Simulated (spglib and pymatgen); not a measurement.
Space group Immm (No. 71); a = 4.1943 Å, b = 9.9037 Å, c = 12.2251 Å, α = β = γ = 90.00°

```json
[
 {"atom": "Ho", "site": "2c", "symmetry": "mmm", "x": "0.0000", "y": "0.0000", "z": "0.5000"},
 {"atom": "Ho", "site": "4i", "symmetry": "mm2", "x": "0.0000", "y": "0.0000", "z": "0.1722"},
 {"atom": "Ga", "site": "8l", "symmetry": "m..", "x": "0.0000", "y": "0.2872", "z": "0.3746"},
 {"atom": "Ga", "site": "8l", "symmetry": "m..", "x": "0.0000", "y": "0.3719", "z": "0.1650"},
 {"atom": "Ir", "site": "2b", "symmetry": "mmm", "x": "0.5000", "y": "0.0000", "z": "0.0000"},
 {"atom": "Ir", "site": "4g", "symmetry": "m2m", "x": "0.0000", "y": "0.2139", "z": "0.0000"}
]
```

Task: List all atoms of the conventional cell.

Result: 28 atoms, in fractional coordinates:

```
atom       x       y       z
----  ------  ------  ------
Ho    0.0000  0.0000  0.5000
Ho    0.5000  0.5000  0.0000
Ho    0.0000  0.0000  0.1722
Ho    0.0000  0.0000  0.8278
Ho    0.5000  0.5000  0.3278
Ho    0.5000  0.5000  0.6722
Ga    0.0000  0.2872  0.3746
Ga    0.0000  0.2872  0.6254
Ga    0.0000  0.7128  0.3746
Ga    0.0000  0.7128  0.6254
Ga    0.5000  0.2128  0.1254
Ga    0.5000  0.2128  0.8746
Ga    0.5000  0.7872  0.1254
Ga    0.5000  0.7872  0.8746
Ga    0.0000  0.3719  0.1650
Ga    0.0000  0.3719  0.8350
Ga    0.0000  0.6281  0.1650
Ga    0.0000  0.6281  0.8350
Ga    0.5000  0.1281  0.3350
Ga    0.5000  0.1281  0.6650
Ga    0.5000  0.8719  0.3350
Ga    0.5000  0.8719  0.6650
Ir    0.0000  0.5000  0.5000
Ir    0.5000  0.0000  0.0000
Ir    0.0000  0.2139  0.0000
Ir    0.0000  0.7861  0.0000
Ir    0.5000  0.2861  0.5000
Ir    0.5000  0.7139  0.5000
```

The structure is the DFT-relaxed one (GGA, GGA+U or r2SCAN) of Materials Project entry mp-1104277. Worked out with spglib and pymatgen to 0.01 Å.
